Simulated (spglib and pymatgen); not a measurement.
Space group R-3m, hexagonal axes (No. 166); a = b = 3.6337 Å, c = 18.6121 Å, α = β = 90.00°, γ = 120.00°

```csv
atom,site,symmetry,x,y,z
Sm,3b,-3m,0.0000,0.0000,0.5000
Ag,3a,-3m,0.0000,0.0000,0.0000
O,6c,3m,0.0000,0.0000,0.1100
```

In the conventional cell, repeated periodically, the Ag atom at (0.0000, 0.0000, 0.0000) of the first cell is replaced by Sc; no atom relaxes.

Q: Give the symmetry of the changed crystal and its independent sites.

A: Trigonal, point group -3m (order 12, from 12), Pearson symbol hP12. (No energy is implied.) Sites in one of the equivalent settings:

Space group P-3m1 (No. 164); a = 3.634 Å, b = 3.634 Å, c = 18.612 Å, α = 90.00°, β = 90.00°, γ = 120.00°

```json
[
 {"atom": "Sm", "site": "2d", "symmetry": "3m.", "x": "0.3333", "y": "0.6667", "z": "0.1667"},
 {"atom": "Sc", "site": "1a", "symmetry": "-3m.", "x": "0.0000", "y": "0.0000", "z": "0.0000"},
 {"atom": "O", "site": "2d", "symmetry": "3m.", "x": "0.6667", "y": "0.3333", "z": "0.2233"},
 {"atom": "O", "site": "2c", "symmetry": "3m.", "x": "0.0000", "y": "0.0000", "z": "0.1100"},
 {"atom": "Ag", "site": "2d", "symmetry": "3m.", "x": "0.6667", "y": "0.3333", "z": "0.3333"},
 {"atom": "Sm", "site": "1b", "symmetry": "-3m.", "x": "0.0000", "y": "0.0000", "z": "0.5000"},
 {"atom": "O", "site": "2d", "symmetry": "3m.", "x": "0.6667", "y": "0.3333", "z": "0.4433"}
]
```

The structure is the DFT-relaxed one (GGA, GGA+U or r2SCAN) of Materials Project entry mp-753226. (spglib and pymatgen; tolerance 0.01 Å.)
